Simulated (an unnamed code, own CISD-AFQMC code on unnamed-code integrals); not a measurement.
H2NS, SMILES `N[S+]` (excited triplet) (charge 1, multiplicity 3). This triplet is an excited state, 0.64 eV above the relaxed singlet at the level composite: frozen-core CCSD(T) with HF/cc-pVQZ and the correlation energy extrapolated as X^-3 from cc-pVTZ and cc-pVQZ, plus phaseless AFQMC minus CCSD(T) in cc-pVTZ // B3LYP-D3(BJ)/def2-TZVP (unnamed code).

Z-matrix (Å, degrees):
```
N
H 1 1.0210
H 1 1.0210 2 117.32
S 1 1.6010 2 121.34 3 180.00
```
Charge +1, spin multiplicity 3.

Frozen-core correlation energies in cc-pVDZ at a geometry from B3LYP-D3(BJ)/def2-TZVP, on an HF energy of -452.82047 Ha (<S^2> = 2.03). Wave-function levels are from the unnamed code, the walk from an own CISD-AFQMC code on the unnamed code integrals (time step 0.005/Ha, trial state from CCSD amplitudes, largest double 0.04).

```
level     correlation energy (mHa)
--------  ------------------------
MP2                         -263.0
CCSD                        -289.4
CCSD(T)                     -297.4
CCSDT(Q)                    -298.8
```

Question: What correlation energy does phaseless AFQMC give, and where does it lie among these levels?

Answer: -298.2 ± 0.3 mHa (one standard error). AFQMC minus each level: MP2 -35.2 mHa, CCSD -8.8 mHa, CCSD(T) -0.8 mHa, CCSDT(Q) +0.6 mHa.
